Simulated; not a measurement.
Molecule: AlF (charge 0, singlet). 
Geometry from a B3LYP-D3(BJ)/def2-TZVP optimisation:
```
Al
F 1 1.6716
```

Basis-set convergence of Hartree-Fock and CCSD correlation energies (hartree) with the program. Correlated levels leave the core frozen unless marked. No spin-orbit coupling. No relativistic terms.

```json
[
 {"basis": "def2-SVP", "functions": "32", "E(HF)": "-341.25898", "E(corr, CCSD)": "-0.24571"},
 {"basis": "def2-TZVPP", "functions": "73", "E(HF)": "-341.47498", "E(corr, CCSD)": "-0.31803"},
 {"basis": "def2-QZVPP", "functions": "127", "E(HF)": "-341.48695", "E(corr, CCSD)": "-0.34408"}
]
```

Extrapolating the two largest sets (X = 3 and 4) as X^-3: E(corr) = (64·(-0.34408) - 27·(-0.31803))/37 = -0.3631 Eh, an estimate of the basis-set limit. The largest set recovers 94.8 % of it, the smallest 67.7 %.
